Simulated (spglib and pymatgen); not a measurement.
An unreduced description of a crystal follows.

```xyz
12
Lattice="7.8829 0.4084 5.3254 -3.8307 -3.9319 0.2968 6.5395 1.0070 -4.0822" Properties=species:S:1:pos:R:3 pbc="T T T"
Al     2.8187    -1.2434    -0.1531
Al     4.1122    -0.4101     2.1246
Al     2.1969    -2.3760     2.2730
Al    11.3234     0.2976     2.7462
Al     6.7601    -1.0392     2.5096
Al     8.1145    -2.5016     0.6169
Al     4.1731    -2.7058    -2.0458
Al     9.4081    -1.6683     2.8946
Er     8.8462     0.6360     0.7121
Er     5.9178    -0.4491    -0.5451
Er     4.6741    -2.7144     4.3071
Er    -0.2804    -2.0377     0.2389
```

Problem. Reduce this cell to its standard setting and name the space group.

Solution. Cubic, point group m-3m, Pearson symbol cF24, cubic Laves (MgCu2 type) structure; the primitive cell holds 6 atoms. Sites, in one of the equivalent choices of origin:

Space group Fd-3m, origin choice 1 (No. 227); a = 7.775 Å, b = 7.775 Å, c = 7.775 Å, α = 90.00°, β = 90.00°, γ = 90.00°

```csv
atom,site,symmetry,x,y,z
Er,8a,-43m,0.0000,0.0000,0.0000
Al,16d,.-3m,0.6250,0.6250,0.6250
```

Structure: Materials Project mp-1208, relaxed with DFT. By spglib and pymatgen, symprec 0.01 Å.
